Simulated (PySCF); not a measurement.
Gas-phase reaction: GeH2 + 3 HF ⇌ GeF3 + 5 H

Method: PySCF energies plus ideal-gas RRHO corrections (1 bar). † marks an energy on the PBE0/def2-TZVP geometry and frequencies; other levels use their own. 6-31G* has spherical d functions here. Open shells (unrestricted): GeF3 (multiplicity 2), H (multiplicity 2); the rest are closed-shell singlets. B3LYP is the form with VWN-RPA correlation. Ge: all electrons, no relativistic terms. GeH2, GeF3: computed as isolated molecules; such fragments, hydroxides, amides, oligomers or adducts are transient or little studied in the gas. The harmonic model lacks anharmonicity and excited electronic states, which grow with temperature; levels with a mode under 35 cm⁻¹ are left out.

ΔH° and ΔS° at 298 K: B3LYP/6-31G* 782 kJ, 132 J/K; BLYP/def2-TZVP† 868 kJ, 132 J/K; HF/6-31G* 536 kJ, 129 J/K.

Task: With the heat capacities included, give log10 K (1 bar) at 500, 600, 1000, 1200, 1800 K from B3LYP/6-31G*, BLYP/def2-TZVP†, HF/6-31G*.

Result: 
```tsv
T (K)	B3LYP/6-31G*	BLYP/def2-TZVP†	HF/6-31G*
500	-74.5	-83.5	-49.0
600	-60.7	-68.2	-39.4
1000	-32.6	-37.1	-20.0
1200	-25.5	-29.2	-14.9
1800	-13.3	-15.8	-6.4
```
